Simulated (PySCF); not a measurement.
Gas-phase reaction: GeH2F2 + 2 GeH3F ⇌ 2 F2 + Ge3H8

Computed with PySCF and rigid-rotor harmonic-oscillator thermochemistry at 1 bar. † marks an energy on the PBE0/def2-TZVP geometry and frequencies; other levels use their own. MP2 and CCSD(T) freeze the core. All species are closed-shell singlets. B3LYP is the form with VWN-RPA correlation. Ge: all electrons, no relativistic terms. GeH2F2: computed as isolated molecules; such fragments, hydroxides, amides, oligomers or adducts are transient or little studied in the gas. MP2 isn't extrapolated to the basis-set limit; its ΔH°(298 K) is 1271.3 kJ in def2-SVP and 1292.5 kJ in def2-TZVPP. CCSD(T) isn't extrapolated to the basis-set limit. The harmonic model lacks anharmonicity and excited electronic states, which grow with temperature; levels with a mode under 35 cm⁻¹ are left out. Internal rotation in Ge3H8 is treated as a harmonic vibration of one conformer, which makes the entropy rough.

```json
[
 {"level": "B3LYP/def2-TZVP†", "ΔE electronic, kJ": "1230", "ΔH°(298 K), kJ": "1226", "ΔS°(298 K), J/K": "9", "ΔG°(1600 K), kJ": "1190"},
 {"level": "BLYP/def2-TZVP†", "ΔE electronic, kJ": "1184", "ΔH°(298 K), kJ": "1179", "ΔS°(298 K), J/K": "9", "ΔG°(1600 K), kJ": "1144"},
 {"level": "CCSD(T)/def2-SVP†", "ΔE electronic, kJ": "1207", "ΔH°(298 K), kJ": "1202", "ΔS°(298 K), J/K": "9", "ΔG°(1600 K), kJ": "1167"},
 {"level": "HF/def2-TZVP†", "ΔE electronic, kJ": "1387", "ΔH°(298 K), kJ": "1383", "ΔS°(298 K), J/K": "9", "ΔG°(1600 K), kJ": "1347"},
 {"level": "MP2/def2-SVP†", "ΔE electronic, kJ": "1276", "ΔH°(298 K), kJ": "1271", "ΔS°(298 K), J/K": "9", "ΔG°(1600 K), kJ": "1236"},
 {"level": "MP2/def2-TZVPP†", "ΔE electronic, kJ": "1297", "ΔH°(298 K), kJ": "1293", "ΔS°(298 K), J/K": "9", "ΔG°(1600 K), kJ": "1257"},
 {"level": "PBE/def2-SVP", "ΔE electronic, kJ": "1130", "ΔH°(298 K), kJ": "1125", "ΔS°(298 K), J/K": "12", "ΔG°(1600 K), kJ": "1085"},
 {"level": "PBE/def2-TZVP†", "ΔE electronic, kJ": "1153", "ΔH°(298 K), kJ": "1148", "ΔS°(298 K), J/K": "9", "ΔG°(1600 K), kJ": "1112"},
 {"level": "PBE0/def2-SVP†", "ΔE electronic, kJ": "1182", "ΔH°(298 K), kJ": "1177", "ΔS°(298 K), J/K": "9", "ΔG°(1600 K), kJ": "1141"},
 {"level": "PBE0/def2-TZVP", "ΔE electronic, kJ": "1206", "ΔH°(298 K), kJ": "1202", "ΔS°(298 K), J/K": "9", "ΔG°(1600 K), kJ": "1166"}
]
```
ΔH° is lowest at PBE/def2-SVP and highest at HF/def2-TZVP†. No reference value is set beside these.
